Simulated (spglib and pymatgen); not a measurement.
Space group I4/mcm (No. 140); a = 7.732 Å, b = 7.732 Å, c = 14.446 Å, α = 90.00°, β = 90.00°, γ = 90.00°

```
atom  site  symmetry       x       y       z
----  ----  --------  ------  ------  ------
Eu      4c     4/m..  0.0000  0.0000  0.0000
Eu     16l       ..m  0.3281  0.1719  0.1487
Si      4a       422  0.0000  0.0000  0.2500
Si      8h      m.2m  0.1098  0.3902  0.0000
H       4b      -42m  0.0000  0.5000  0.2500
```

Q: List all atoms of the conventional cell.

A: 36 atoms, in fractional coordinates:

| atom | x | y | z |
|---|---|---|---|
| Eu | 0.0000 | 0.0000 | 0.0000 |
| Eu | 0.0000 | 0.0000 | 0.5000 |
| Eu | 0.5000 | 0.5000 | 0.0000 |
| Eu | 0.5000 | 0.5000 | 0.5000 |
| Eu | 0.1719 | 0.3281 | 0.3513 |
| Eu | 0.1719 | 0.3281 | 0.6487 |
| Eu | 0.1719 | 0.6719 | 0.1487 |
| Eu | 0.1719 | 0.6719 | 0.8513 |
| Eu | 0.3281 | 0.1719 | 0.1487 |
| Eu | 0.3281 | 0.1719 | 0.8513 |
| Eu | 0.3281 | 0.8281 | 0.3513 |
| Eu | 0.3281 | 0.8281 | 0.6487 |
| Eu | 0.6719 | 0.1719 | 0.3513 |
| Eu | 0.6719 | 0.1719 | 0.6487 |
| Eu | 0.6719 | 0.8281 | 0.1487 |
| Eu | 0.6719 | 0.8281 | 0.8513 |
| Eu | 0.8281 | 0.3281 | 0.1487 |
| Eu | 0.8281 | 0.3281 | 0.8513 |
| Eu | 0.8281 | 0.6719 | 0.3513 |
| Eu | 0.8281 | 0.6719 | 0.6487 |
| Si | 0.0000 | 0.0000 | 0.2500 |
| Si | 0.0000 | 0.0000 | 0.7500 |
| Si | 0.5000 | 0.5000 | 0.2500 |
| Si | 0.5000 | 0.5000 | 0.7500 |
| Si | 0.1098 | 0.3902 | 0.0000 |
| Si | 0.1098 | 0.6098 | 0.5000 |
| Si | 0.3902 | 0.1098 | 0.5000 |
| Si | 0.3902 | 0.8902 | 0.0000 |
| Si | 0.6098 | 0.1098 | 0.0000 |
| Si | 0.6098 | 0.8902 | 0.5000 |
| Si | 0.8902 | 0.3902 | 0.5000 |
| Si | 0.8902 | 0.6098 | 0.0000 |
| H | 0.0000 | 0.5000 | 0.2500 |
| H | 0.0000 | 0.5000 | 0.7500 |
| H | 0.5000 | 0.0000 | 0.2500 |
| H | 0.5000 | 0.0000 | 0.7500 |

Structure: Materials Project mp-1182046, relaxed with DFT. By spglib and pymatgen, symprec 0.01 Å.
